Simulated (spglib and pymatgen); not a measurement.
Total pair distribution g(r) of the ideal crystal, all pairs weighted alike, broadened by a Gaussian of σ = 0.08 Å:

```
r (Å) | g(r)
      2.8 |  0.00
      2.9 | # 0.16
      3.0 | ######## 2.57
      3.1 | ############################## 9.20
      3.2 | ######################### 7.67
      3.3 | ##### 1.57
      3.4 |  0.08
      3.5 |  0.00
      3.6 |  0.00
      3.7 |  0.00
      3.8 |  0.00
      3.9 |  0.00
      4.0 |  0.00
      4.1 |  0.00
      4.2 |  0.04
      4.3 | ## 0.60
      4.4 | ####### 2.23
      4.5 | ####### 2.00
      4.6 | # 0.42
      4.7 |  0.02
      4.8 |  0.00
      4.9 |  0.02
      5.0 | # 0.25
      5.1 | ## 0.66
      5.2 | # 0.44
      5.3 | #### 1.20
      5.4 | ############## 4.27
      5.5 | ############# 4.05
      5.6 | ### 0.98
      5.7 |  0.06
      5.8 |  0.13
      5.9 | #### 1.28
      6.0 | ######### 2.84
```

**Question.** Which structure gives this pair distribution?
(A) MgAl3, I4/mmm (No. 139), a = b = 4.0909 Å, c = 8.2408 Å, α = β = γ = 90.00°
(B) Mg5Cd, Amm2 (No. 38), a = 5.1142 Å, b = 3.1504 Å, c = 16.3470 Å, α = β = γ = 90.00°
(C) MgCd2, Cmcm (No. 63), a = 3.1256 Å, b = 16.1392 Å, c = 5.0335 Å, α = β = γ = 90.00°

**Answer.** B, Mg5Cd, Amm2 (No. 38), a = 5.1142 Å, b = 3.1504 Å, c = 16.3470 Å, α = β = γ = 90.00°

Other candidates: MgAl3, DFT-relaxed, Materials Project mp-1038916; MgCd2, DFT-relaxed, Materials Project mp-1094804.

The structure is the DFT-relaxed one (GGA, GGA+U or r2SCAN) of Materials Project entry mp-1094951. By spglib and pymatgen, symprec 0.01 Å.
